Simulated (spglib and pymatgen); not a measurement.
# Sm$_{2}$Ga$_{3}$Co: a form to analyse

```cif
data_CoGa3Sm2
_chemical_formula_sum 'Sm2 Ga3 Co1'
_space_group_name_H-M_alt 'Pmm2'
_space_group_IT_number 25
_space_group_name_Hall 'P 2 -2'
_cell_length_a 3.83677
_cell_length_b 4.29711
_cell_length_c 7.58540
_cell_angle_alpha 90.000
_cell_angle_beta 90.000
_cell_angle_gamma 90.000
loop_
_space_group_symop_operation_xyz
  'x, y, z'
  '-x, -y, z'
  '-x, y, z'
  'x, -y, z'
loop_
_atom_site_label
_atom_site_type_symbol
_atom_site_symmetry_multiplicity
_atom_site_Wyckoff_symbol
_atom_site_fract_x
_atom_site_fract_y
_atom_site_fract_z
_atom_site_occupancy
Sm1 Sm 1 b 0.00000 0.50000 0.02205 1
Sm2 Sm 1 a 0.00000 0.00000 0.48638 1
Ga1 Ga 1 c 0.50000 0.00000 0.83516 1
Ga2 Ga 1 c 0.50000 0.00000 0.17509 1
Ga3 Ga 1 d 0.50000 0.50000 0.65385 1
Co1 Co 1 d 0.50000 0.50000 0.32748 1
```

Q: Compute the powder pattern for Co Kα radiation (λ = 1.79026 Å).

A: Simulated powder pattern, Co Kα, λ = 1.79026 Å (kinematic, ideal powder, no thermal factors, no anomalous dispersion; the 30 strongest lines at most, above 1 %, up to 2θ = 90°):

| 2θ (°) | d (Å) | I/Imax (%) | hkl |
|---|---|---|---|
| 13.55 | 7.585 | 1.6 | (001) |
| 27.30 | 3.793 | 7.5 | (002) |
| 27.70 | 3.739 | 15 | (011) |
| 36.70 | 2.844 | 2.5 | (012) |
| 38.76 | 2.697 | 49 | (102) |
| 39.06 | 2.678 | 100 | (111) |
| 48.51 | 2.179 | 44 | (013) |
| 49.24 | 2.149 | 23 | (020) |
| 50.17 | 2.111 | 2.4 | (103) |
| 55.63 | 1.918 | 16 | (200) |
| 57.22 | 1.869 | 2.1 | (022) |
| 62.12 | 1.735 | 1.5 | (014) |
| 63.05 | 1.712 | 1.6 | (202) |
| 63.26 | 1.707 | 3.2 | (211) |
| 63.54 | 1.700 | 11 | (104) |
| 64.37 | 1.681 | 23 | (122) |
| 68.98 | 1.581 | 1.3 | (114) |
| 72.94 | 1.506 | 1.6 | (123) |
| 76.87 | 1.440 | 23 | (213) |
| 77.44 | 1.431 | 12 | (220) |
| 83.80 | 1.340 | 9.0 | (115) |
| 83.91 | 1.339 | 1.6 | (222) |
| 84.35 | 1.333 | 10 | (124) |
| 85.28 | 1.321 | 11 | (131) |
| 88.16 | 1.287 | 1.2 | (214) |

Structure: Materials Project mp-1219202, relaxed with DFT. By spglib and pymatgen, symprec 0.01 Å.
